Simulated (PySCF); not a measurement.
Gas-phase reaction: 2 SiHF2 + H2 → SiF4 + SiH4

Energies from PySCF, thermal terms from the rigid-rotor harmonic-oscillator model, ideal gas at 1 bar. † marks an energy on the PBE0/def2-TZVP geometry and frequencies. Open shells (unrestricted): SiHF2 (multiplicity 2); the rest are closed-shell singlets. B3LYP is the form with VWN-RPA correlation. SiHF2: computed as isolated molecules; such fragments, hydroxides, amides, oligomers or adducts are transient or little studied in the gas. The harmonic model lacks anharmonicity and excited electronic states, which grow with temperature; levels with a mode under 35 cm⁻¹ are left out.

```tsv
level	ΔE electronic, kJ	ΔH°(298 K), kJ	ΔS°(298 K), J/K	ΔG°(1200 K), kJ
B3LYP/def2-TZVP†	-386	-373	-186	-145
M06-2X/def2-TZVP†	-400	-387	-186	-159
PBE/def2-TZVP†	-370	-357	-186	-129
r2SCAN/def2-TZVP†	-386	-372	-186	-145
LDA/def2-TZVP†	-422	-409	-186	-181
ωB97M-V/def2-TZVP†	-422	-409	-186	-181
```
ΔH° is lowest at LDA/def2-TZVP† and highest at PBE/def2-TZVP†. No reference value is set beside these.
